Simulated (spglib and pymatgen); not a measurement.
Simulated powder pattern, Cu Kα, λ = 1.54184 Å (kinematic, ideal powder, no thermal factors, no anomalous dispersion; the 14 strongest lines at most, above 1 %, up to 2θ = 90°):

| 2θ (°) | I/Imax (%) |
|---|---|
| 13.89 | 67 |
| 16.43 | 53 |
| 18.90 | 100 |
| 21.27 | 46 |
| 26.03 | 25 |
| 28.65 | 37 |
| 28.74 | 46 |
| 29.20 | 51 |
| 30.59 | 64 |
| 33.37 | 23 |
| 36.41 | 29 |
| 37.16 | 27 |
| 37.42 | 26 |
| 54.15 | 27 |

Q: Which structure gives this pattern?
A. K(OsO3)2, P-1 (No. 2), a = 5.6135 Å, b = 6.4657 Å, c = 7.2623 Å, α = 65.38°, β = 70.59°, γ = 75.60°
B. K(OsO3)2, Fd-3m, origin choice 1 (No. 227), a = b = c = 10.1364 Å, α = β = γ = 90.00°
C. Cs(OsO3)2, Fd-3m, origin choice 1 (No. 227), a = b = c = 10.1906 Å, α = β = γ = 90.00°
D. OsPbO3, Fd-3m, origin choice 1 (No. 227), a = b = c = 10.3374 Å, α = β = γ = 90.00°

A: A, K(OsO3)2, P-1 (No. 2), a = 5.6135 Å, b = 6.4657 Å, c = 7.2623 Å, α = 65.38°, β = 70.59°, γ = 75.60°

Other candidates: OsPbO3, DFT-relaxed, Materials Project mp-680932; K(OsO3)2, DFT-relaxed, Materials Project mp-4788; Cs(OsO3)2, DFT-relaxed, Materials Project mp-559998.

The structure is the DFT-relaxed one (GGA, GGA+U or r2SCAN) of Materials Project entry mp-554461. Worked out with spglib and pymatgen to 0.01 Å.
